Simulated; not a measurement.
We look at the energy of configuration A over configuration B. The value is E(A) − E(B).

Cell A: a slab of composition Sr16Ti16O48 built on SrTiO3 (cubic perovskite, Pm-3m) (100), with 60 atoms on that crystal's sites, 80 atoms, square cell of 7.87 Å (62.0 Å²), symmetry P4mm within 0.02 Å, 14.1 Å thick under 16 Å of vacuum, in-plane vectors held at the crystal's; planes from bottom to top: Ti4O8 | Sr4O4 | Ti4O8 | Sr4O4 | Ti4O8 | Sr4O4 × 2 | Ti4O8, its two faces unlike (dipole correction applied); spin state with PBE: run without spin, k-point mesh 3×3×1.
```xyz
80
Lattice="7.8731 0.0000 0.0000 0.0000 7.8731 0.0000 0.0000 0.0000 30.3802" Properties=species:S:1:pos:R:3 pbc="T T T"
Ti     0.0000     0.0000     8.1839
O      1.9683     0.0000     8.0833
O      0.0000     1.9683     8.0833
O      0.0000     0.0000    10.0253
Sr     1.9683     1.9683     9.8678
Ti     0.0000     0.0000    12.0429
O      1.9683     0.0000    12.0130
O      0.0000     1.9683    12.0130
O      0.0000     0.0000    13.9713
Sr     1.9683     1.9683    13.8948
Ti     0.0000     0.0000    15.9959
O      1.9683     0.0000    15.9471
O      0.0000     1.9683    15.9471
O      0.0000     0.0000    17.9389
Sr     1.9683     1.9683    17.7074
O      1.9683     1.9683    20.2020
Sr     0.0000     0.0000    20.5159
Ti     1.9683     1.9683    22.0415
O      0.0000     1.9683    22.1739
O      1.9683     0.0000    22.1739
Ti     0.0000     3.9365     8.1839
O      1.9683     3.9365     8.0833
O      0.0000     5.9048     8.0833
O      0.0000     3.9365    10.0253
Sr     1.9683     5.9048     9.8678
Ti     0.0000     3.9365    12.0429
O      1.9683     3.9365    12.0130
O      0.0000     5.9048    12.0130
O      0.0000     3.9365    13.9713
Sr     1.9683     5.9048    13.8948
Ti     0.0000     3.9365    15.9959
O      1.9683     3.9365    15.9471
O      0.0000     5.9048    15.9471
O      0.0000     3.9365    17.9389
Sr     1.9683     5.9048    17.7074
O      1.9683     5.9048    20.2020
Sr     0.0000     3.9365    20.5159
Ti     1.9683     5.9048    22.0415
O      0.0000     5.9048    22.1739
O      1.9683     3.9365    22.1739
Ti     3.9365     0.0000     8.1839
O      5.9048     0.0000     8.0833
O      3.9365     1.9683     8.0833
O      3.9365     0.0000    10.0253
Sr     5.9048     1.9683     9.8678
Ti     3.9365     0.0000    12.0429
O      5.9048     0.0000    12.0130
O      3.9365     1.9683    12.0130
O      3.9365     0.0000    13.9713
Sr     5.9048     1.9683    13.8948
Ti     3.9365     0.0000    15.9959
O      5.9048     0.0000    15.9471
O      3.9365     1.9683    15.9471
O      3.9365     0.0000    17.9389
Sr     5.9048     1.9683    17.7074
O      5.9048     1.9683    20.2020
Sr     3.9365     0.0000    20.5159
Ti     5.9048     1.9683    22.0415
O      3.9365     1.9683    22.1739
O      5.9048     0.0000    22.1739
Ti     3.9365     3.9365     8.1839
O      5.9048     3.9365     8.0833
O      3.9365     5.9048     8.0833
O      3.9365     3.9365    10.0253
Sr     5.9048     5.9048     9.8678
Ti     3.9365     3.9365    12.0429
O      5.9048     3.9365    12.0130
O      3.9365     5.9048    12.0130
O      3.9365     3.9365    13.9713
Sr     5.9048     5.9048    13.8948
Ti     3.9365     3.9365    15.9959
O      5.9048     3.9365    15.9471
O      3.9365     5.9048    15.9471
O      3.9365     3.9365    17.9389
Sr     5.9048     5.9048    17.7074
O      5.9048     5.9048    20.2020
Sr     3.9365     3.9365    20.5159
Ti     5.9048     5.9048    22.0415
O      3.9365     5.9048    22.1739
O      5.9048     3.9365    22.1739
```

Cell B: a slab of SrTiO3 (cubic perovskite, Pm-3m) cut along (100), 80 atoms, square cell of 7.87 Å (62.0 Å²), symmetry P4mm within 0.02 Å, 13.8 Å thick under 16 Å of vacuum, in-plane vectors held at the crystal's; planes from bottom to top: (Ti4O8 | Sr4O4) × 4, its two faces unlike (dipole correction applied); all atoms within 0.5 Å of the crystal's sites, so no reconstruction; spin state with PBE: run without spin, k-point mesh 3×3×1.
```
CELL_PARAMETERS angstrom
      7.87307     0.00000     0.00000
      0.00000     7.87307     0.00000
      0.00000     0.00000    29.77788
ATOMIC_POSITIONS crystal
  Ti 0.00000 0.00000 0.27279
  O  0.25000 0.00000 0.26945
  O  0.00000 0.25000 0.26945
  O  0.00000 0.00000 0.33467
  Sr 0.25000 0.25000 0.32964
  Ti 0.00000 0.00000 0.40215
  O  0.25000 0.00000 0.40135
  O  0.00000 0.25000 0.40135
  O  0.00000 0.00000 0.46714
  Sr 0.25000 0.25000 0.46562
  Ti 0.00000 0.00000 0.53395
  O  0.25000 0.00000 0.53340
  O  0.00000 0.25000 0.53340
  O  0.00000 0.00000 0.59936
  Sr 0.25000 0.25000 0.59713
  Ti 0.00000 0.00000 0.66789
  O  0.25000 0.00000 0.66625
  O  0.00000 0.25000 0.66625
  O  0.00000 0.00000 0.73208
  Sr 0.25000 0.25000 0.72448
  Ti 0.00000 0.50000 0.27279
  O  0.25000 0.50000 0.26945
  O  0.00000 0.75000 0.26945
  O  0.00000 0.50000 0.33467
  Sr 0.25000 0.75000 0.32964
  Ti 0.00000 0.50000 0.40215
  O  0.25000 0.50000 0.40135
  O  0.00000 0.75000 0.40135
  O  0.00000 0.50000 0.46714
  Sr 0.25000 0.75000 0.46562
  Ti 0.00000 0.50000 0.53395
  O  0.25000 0.50000 0.53340
  O  0.00000 0.75000 0.53340
  O  0.00000 0.50000 0.59936
  Sr 0.25000 0.75000 0.59713
  Ti 0.00000 0.50000 0.66789
  O  0.25000 0.50000 0.66625
  O  0.00000 0.75000 0.66625
  O  0.00000 0.50000 0.73208
  Sr 0.25000 0.75000 0.72448
  Ti 0.50000 0.00000 0.27279
  O  0.75000 0.00000 0.26945
  O  0.50000 0.25000 0.26945
  O  0.50000 0.00000 0.33467
  Sr 0.75000 0.25000 0.32964
  Ti 0.50000 0.00000 0.40215
  O  0.75000 0.00000 0.40135
  O  0.50000 0.25000 0.40135
  O  0.50000 0.00000 0.46714
  Sr 0.75000 0.25000 0.46562
  Ti 0.50000 0.00000 0.53395
  O  0.75000 0.00000 0.53340
  O  0.50000 0.25000 0.53340
  O  0.50000 0.00000 0.59936
  Sr 0.75000 0.25000 0.59713
  Ti 0.50000 0.00000 0.66789
  O  0.75000 0.00000 0.66625
  O  0.50000 0.25000 0.66625
  O  0.50000 0.00000 0.73208
  Sr 0.75000 0.25000 0.72448
  Ti 0.50000 0.50000 0.27279
  O  0.75000 0.50000 0.26945
  O  0.50000 0.75000 0.26945
  O  0.50000 0.50000 0.33467
  Sr 0.75000 0.75000 0.32964
  Ti 0.50000 0.50000 0.40215
  O  0.75000 0.50000 0.40135
  O  0.50000 0.75000 0.40135
  O  0.50000 0.50000 0.46714
  Sr 0.75000 0.75000 0.46562
  Ti 0.50000 0.50000 0.53395
  O  0.75000 0.50000 0.53340
  O  0.50000 0.75000 0.53340
  O  0.50000 0.50000 0.59936
  Sr 0.75000 0.75000 0.59713
  Ti 0.50000 0.50000 0.66789
  O  0.75000 0.50000 0.66625
  O  0.50000 0.75000 0.66625
  O  0.50000 0.50000 0.73208
  Sr 0.75000 0.75000 0.72448
```

Plane-wave PAW calculations with the program, its PAW set soft_1, cutoff 420 eV, 500 eV for r2SCAN. The structures are at rest with PBE, within the held lattices; other levels are single points on them. HSE06 runs on coarser k-point meshes, mended by the PBE difference between the two meshes. Neutral cells; Fermi-Dirac smearing of at most 0.05 eV in the solids, energies taken to zero width. The lattices are those relaxed with PBE or held as stated, so at other levels the solids can be strained, which adds to the spread. Larger cells are relaxed from a start prepared with the learned potential CHGNet, on a coarser mesh till forces fall under 0.03 eV/Å, which some starts already meet. A dispersion term (D3(BJ), or D4 for r2SCAN) was computed beside these levels and is taken off wherever the name lacks it. Space groups of crystals are read within 0.01 Å. No zero-point or thermal terms. Cells are local rest points, mostly with their start's symmetry. No correction for cell size. Cell A has symmetry P4mm within 0.02 Å and got no random move, so less symmetric positions, which may lie lower, weren't tried.

Problem. What value does PBE give?

Solution. 1.97 eV for A less B, so B lies lower.

Problem. What do the other levels give, and how wide is the spread?

Solution. 
| Method | value (eV) | less PBE |
|---|---|---|
| r2SCAN | 2.90 | 0.93 |
| HSE06 | 2.66 | 0.69 |

The levels shown span 0.93 eV, from PBE (1.97) to r2SCAN (2.90).
